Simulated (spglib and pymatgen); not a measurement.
NaHoF4: one structure

Space group I4₁/amd, origin choice 1 (No. 141); a = 5.3653 Å, b = 5.3653 Å, c = 10.6059 Å, α = 90.00°, β = 90.00°, γ = 90.00°

```
atom  site  symmetry       x       y       z
----  ----  --------  ------  ------  ------
Na      4a      -4m2  0.0000  0.0000  0.0000
Ho      4b      -4m2  0.0000  0.0000  0.5000
F      16f       .2.  0.2670  0.2500  0.1250
```

### Question
With the formal charges Na +1, Ho +3, F -1, give the electrostatic site potentials and the Ewald energy per formula unit.

### Answer
Ewald energy -70.42 eV per NaHoF4 (-6794 kJ/mol). Potentials: Na (4a) -13.39 V, Ho (4b) -27.40 V, F (16f) 11.31 V (zero of potential: the cell average). This is the point-charge term alone, without repulsion, polarisation or covalency.

The structure is the DFT-relaxed one (GGA, GGA+U or r2SCAN) of Materials Project entry mp-675798. (spglib and pymatgen; tolerance 0.01 Å.)
